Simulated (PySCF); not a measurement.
Gas-phase reaction: 3 TiCl4.H2O + 2 O3 ⇌ 3 TiOCl2 + 6 HOCl

Method: PySCF energies plus ideal-gas RRHO corrections (1 bar). † marks an energy on the PBE0/def2-TZVP geometry and frequencies; other levels use their own. MP2 freezes the core. 6-31G* has spherical d functions here. All species are closed-shell singlets. B3LYP is the form with VWN-RPA correlation. Adducts (TiCl4.H2O) have no counterpoise correction, and HF, PBE, BLYP, B3LYP and PBE0 lack dispersion. TiCl4.H2O: computed as isolated molecules; such fragments, hydroxides, amides, oligomers or adducts are transient or little studied in the gas. MP2 isn't extrapolated to the basis-set limit. Strong static correlation: O3.

```json
[
 {"level": "B3LYP/def2-TZVP†", "ΔH°(298 K), kJ": "(withheld)"},
 {"level": "HF/6-31G*", "ΔH°(298 K), kJ": "237"},
 {"level": "MP2/def2-TZVPP†", "ΔH°(298 K), kJ": "502"},
 {"level": "PBE0/def2-QZVP†", "ΔH°(298 K), kJ": "533"},
 {"level": "LDA/def2-TZVP†", "ΔH°(298 K), kJ": "(withheld)"},
 {"level": "ωB97X-V/def2-TZVP†", "ΔH°(298 K), kJ": "(withheld)"}
]
```

**Question.** Fill in the missing entries.

**Answer.** 
- B3LYP/def2-TZVP†, ΔH°(298 K), kJ: 499
- LDA/def2-TZVP†, ΔH°(298 K), kJ: 804
- ωB97X-V/def2-TZVP†, ΔH°(298 K), kJ: 508
